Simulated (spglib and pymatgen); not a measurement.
Film: Y5BiPt2, I4/mcm (No. 140), a = b = 7.8082 Å, c = 13.8032 Å, α = β = γ = 90.00°.

Substrate: ZnO, P6₃mc (No. 186), a = b = 3.2373 Å, c = 5.2221 Å, α = β = 90.00°, γ = 120.00°; face (110).

Task: Find a small coincidence cell for low-index faces of Y5BiPt2 on ZnO (110), and its misfit.

Result: One answer among several that fit: lattice matching after Zur and McGill, cells up to 250 Å², about 3 % in length and 1 % in angle, strain as put on the film; geometry alone, chemistry at the interface ignored.

| film face | film meshes | substrate meshes | area (Å²) | side 1 (Å) | side 2 (Å) | angle (°) | strain 1 (%) | strain 2 (%) |
|---|---|---|---|---|---|---|---|---|
| (001) | none | – | – | – | – | – | – | – |
| (100) | none | – | – | – | – | – | – | – |
| (110) | 3 | 8 | 234.3 | 11.21 | 21.63 | 75.0 | +1.6 | +0.9 |
| (101) | none | – | – | – | – | – | – | – |

ZnO: The structure is the DFT-relaxed one (GGA, GGA+U or r2SCAN) of Materials Project entry mp-2133.

Structure: Materials Project mp-1207770, relaxed with DFT. Analysis: spglib and pymatgen, 0.01 Å.
